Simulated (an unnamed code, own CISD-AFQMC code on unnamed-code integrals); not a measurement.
CH4Si, SMILES `C=[SiH2]` (lower singlet) (charge 0, multiplicity 1). This singlet lies 1.67 eV below the relaxed triplet at the level composite: frozen-core CCSD(T) with HF/cc-pVQZ and the correlation energy extrapolated as X^-3 from cc-pVTZ and cc-pVQZ, plus CCSDT(Q) minus CCSD(T) in cc-pVDZ // B3LYP-D3(BJ)/def2-TZVP (unnamed code).

Cartesian coordinates (Å):
SMILES: C=[SiH2]
```xyz
6

C     -0.9215     0.0327     0.0343
Si     0.7772    -0.0276    -0.0289
H     -1.4513     0.7023     0.6993
H     -1.5452    -0.5960    -0.5879
H      1.6340     0.8241     0.8138
H      1.5067    -0.9355    -0.9306
```
Charge 0, spin multiplicity 1.

Frozen-core energies in cc-pVDZ from the unnamed code at a geometry from B3LYP-D3(BJ)/def2-TZVP; the HF reference has <S^2> = 0.00 (restricted, and unstable towards unrestricted orbitals) and the T1 diagnostic is 0.014.

| level | energy (Ha) |
|---|---|
| HF | -329.05830 |
| MP2 | -329.30167 |
| CCSD | -329.33576 |

Q: Estimate the energies of CCSD(T), CCSDT, phaseless AFQMC, CISD trial (own CISD-AFQMC code on the unnamed code integrals; ±0.29 mHa) and CCSDT(Q), and give each level's difference from CCSDT(Q).

A: 
| level | energy (Ha) | difference from CCSDT(Q) (mHa) |
|---|---|---|
| MP2 | -329.30167 | 45.61 |
| CCSD | -329.33576 | 11.51 |
| CCSD(T) | -329.34556 | 1.72 |
| CCSDT | -329.34655 | 0.73 |
| phaseless AFQMC, CISD trial (own CISD-AFQMC code on the unnamed code integrals; ±0.29 mHa) | -329.34751 | -0.23 |
| CCSDT(Q) | -329.34728 | 0.00 |
